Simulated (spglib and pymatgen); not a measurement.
NdMnAsO in P4/nmm

```cif
data_As2Mn2Nd2O2
_chemical_formula_sum 'Nd2 Mn2 As2 O2'
_space_group_name_H-M_alt 'P4/nmm :1'
_space_group_IT_number 129
_space_group_name_Hall 'P 4ab 2ab -1ab'
_cell_length_a 4.15859
_cell_length_b 4.15859
_cell_length_c 9.15915
_cell_angle_alpha 90.000
_cell_angle_beta 90.000
_cell_angle_gamma 90.000
loop_
_space_group_symop_operation_xyz
  'x, y, z'
  '-y+1/2, x+1/2, z'
  '-x, -y, z'
  'y+1/2, -x+1/2, z'
  'x+1/2, -y+1/2, -z'
  '-y, -x, -z'
  '-x+1/2, y+1/2, -z'
  'y, x, -z'
  '-x+1/2, -y+1/2, -z'
  'y, -x, -z'
  'x+1/2, y+1/2, -z'
  '-y, x, -z'
  '-x, y, z'
  'y+1/2, x+1/2, z'
  'x, -y, z'
  '-y+1/2, -x+1/2, z'
loop_
_atom_site_label
_atom_site_type_symbol
_atom_site_symmetry_multiplicity
_atom_site_Wyckoff_symbol
_atom_site_fract_x
_atom_site_fract_y
_atom_site_fract_z
_atom_site_occupancy
Nd1 Nd 2 c 0.50000 0.00000 0.12382 1
Mn1 Mn 2 b 0.50000 0.50000 0.50000 1
As1 As 2 c 0.00000 0.50000 0.31859 1
O1 O 2 a 0.00000 0.00000 0.00000 1
```

Q: How many optical modes are there at Γ, of which symmetry, and which show in IR and Raman spectra?

A: Point group 4/mmm, 8 atoms in the primitive cell, 24 modes. Γ = 2A1g + 2B1g + 4Eg + 4A2u + 4Eu. Acoustic: A2u + Eu. IR active: 3A2u + 3Eu. Raman active: 2A1g + 2B1g + 4Eg. Silent: none. (Labels as in phonopy's character tables, standard setting.)

Coordinates from mp-19823 of the Materials Project (computed, not measured). Analysis: spglib and pymatgen, 0.01 Å.
